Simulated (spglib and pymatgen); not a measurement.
Space group Ima2 (No. 46); a = 9.8787 Å, b = 8.5164 Å, c = 5.1014 Å, α = β = γ = 90.00°

| atom | site | symmetry | x | y | z |
|---|---|---|---|---|---|
| Si | 8c | 1 | 0.0930 | 0.1494 | 0.0004 |
| O | 8c | 1 | 0.0610 | 0.2872 | 0.2090 |
| O | 4a | ..2 | 0.0000 | 0.0000 | 0.0623 |
| O | 4b | m.. | 0.2500 | 0.0980 | 0.0245 |

All O atoms are moved by 0.15 Å along [001], the rest is kept.

Problem. What space group results, and how do the sites split?

Solution. Orthorhombic, point group mm2 (order 4, from 4), Pearson symbol oI24. (No energy is implied.) Sites in one of the equivalent settings:

Space group Ima2 (No. 46); a = 9.8787 Å, b = 8.5164 Å, c = 5.1014 Å, α = β = γ = 90.00°

| atom | site | symmetry | x | y | z |
|---|---|---|---|---|---|
| Si | 8c | 1 | 0.0930 | 0.1494 | 0.0004 |
| O | 8c | 1 | 0.0610 | 0.2872 | 0.2384 |
| O | 4a | ..2 | 0.0000 | 0.0000 | 0.0917 |
| O | 4b | m.. | 0.2500 | 0.0980 | 0.0539 |

Coordinates from mp-555251 of the Materials Project (computed, not measured). (spglib and pymatgen; tolerance 0.01 Å.)
